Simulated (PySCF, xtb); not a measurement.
C3H7FOSi, SMILES C[SiH2][C@@H](F)C=O.

GFN2-xTB in xtb at its own geometry gives an orbital gap of 3.68 eV and a dipole moment of 3.17 D.

The structure is a stationary point at PBE-D3(BJ)/def2-SVP. The structure was generated by enumeration; whether it is a known compound was not checked. One conformer was computed; it need not be the lowest.

Problem. What does PySCF with ωB97X/def2-TZVP give? (An estimate is asked for; the answer gives what the named calculation found.)

Solution. gap 11.27 eV (levels -10.16 and 1.12 eV), dipole 2.33 D.
